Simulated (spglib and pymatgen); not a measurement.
CsDy(WO4)2 in C2/c

```cif
data_Cs4Dy4O32W8
_chemical_formula_sum 'Cs4 Dy4 W8 O32'
_space_group_name_H-M_alt 'C2/c'
_space_group_IT_number 15
_space_group_name_Hall '-C 2yc'
_cell_length_a 10.99814
_cell_length_b 10.77172
_cell_length_c 7.58802
_cell_angle_alpha 90.000
_cell_angle_beta 130.215
_cell_angle_gamma 90.000
loop_
_space_group_symop_operation_xyz
  'x, y, z'
  '-x, -y, -z'
  '-x, y, -z+1/2'
  'x, -y, z+1/2'
  'x+1/2, y+1/2, z'
  '-x+1/2, -y+1/2, -z'
  '-x+1/2, y+1/2, -z+1/2'
  'x+1/2, -y+1/2, z+1/2'
loop_
_atom_site_label
_atom_site_type_symbol
_atom_site_symmetry_multiplicity
_atom_site_Wyckoff_symbol
_atom_site_fract_x
_atom_site_fract_y
_atom_site_fract_z
_atom_site_occupancy
Cs1 Cs 4 e 0.00000 0.19796 0.75000 1
Dy1 Dy 4 e 0.00000 0.22187 0.25000 1
W1 W 8 f 0.19183 0.49444 0.21690 1
O1 O 8 f 0.31594 0.06329 0.06567 1
O2 O 8 f 0.21433 0.15363 0.62336 1
O3 O 8 f 0.01732 0.39037 0.46159 1
O4 O 8 f 0.13837 0.08684 0.20585 1
```

### Question
How many optical modes are there at Γ, of which symmetry, and which show in IR and Raman spectra?

### Answer
Point group 2/m, 24 atoms in the primitive cell, 72 modes. Γ = 17Ag + 19Bg + 17Au + 19Bu. Acoustic: Au + 2Bu. IR active: 16Au + 17Bu. Raman active: 17Ag + 19Bg. Silent: none. (Labels as in phonopy's character tables, standard setting.)

### Question
Which tensor components does the point group allow?

### Answer
| Property | Result |
|---|---|
| Point group | 2/m |
| Centre of inversion | yes |
| Chiral (Sohncke) group | no |
| Spontaneous polarisation | forbidden |
| Dielectric tensor | 4 independent; non-zero ε11, ε22, ε33, ε13 |
| Piezoelectric tensor | all zero |
| Elastic tensor | 13 independent; non-zero C11, C12, C13, C15, C22, C23, C25, C33, C35, C44, C46, C55, C66 |

(Cartesian frame: b along y, a along x; Voigt indices.)

Coordinates from mp-1213681 of the Materials Project (computed, not measured). Analysis: spglib and pymatgen, 0.01 Å.
